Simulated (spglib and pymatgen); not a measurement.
**Cs₂PrCuBr₆ in Fm-3m**

```cif
data_Br24Cs8Cu4Pr4
_chemical_formula_sum 'Cs8 Pr4 Cu4 Br24'
_space_group_name_H-M_alt 'Fm-3m'
_space_group_IT_number 225
_space_group_name_Hall '-F 4 2 3'
_cell_length_a 11.28194
_cell_length_b 11.28194
_cell_length_c 11.28194
_cell_angle_alpha 90.000
_cell_angle_beta 90.000
_cell_angle_gamma 90.000
loop_
_atom_site_label
_atom_site_type_symbol
_atom_site_symmetry_multiplicity
_atom_site_Wyckoff_symbol
_atom_site_fract_x
_atom_site_fract_y
_atom_site_fract_z
_atom_site_occupancy
Cs1 Cs 8 c 0.25000 0.25000 0.25000 1
Pr1 Pr 4 b 0.50000 0.50000 0.50000 1
Cu1 Cu 4 a 0.00000 0.00000 0.00000 1
Br1 Br 24 e 0.00000 0.00000 0.24127 1
```

Problem. How many optical modes are there at Γ, of which symmetry, and which show in IR and Raman spectra?

Solution. Point group m-3m, 10 atoms in the primitive cell, 30 modes. Γ = A1g + Eg + T1g + 2T2g + 5T1u + T2u. Acoustic: T1u. IR active: 4T1u. Raman active: A1g + Eg + 2T2g. Silent: T1g + T2u. (Labels as in phonopy's character tables, standard setting.)

Coordinates from mp-1113355 of the Materials Project (computed, not measured). By spglib and pymatgen, symprec 0.01 Å.
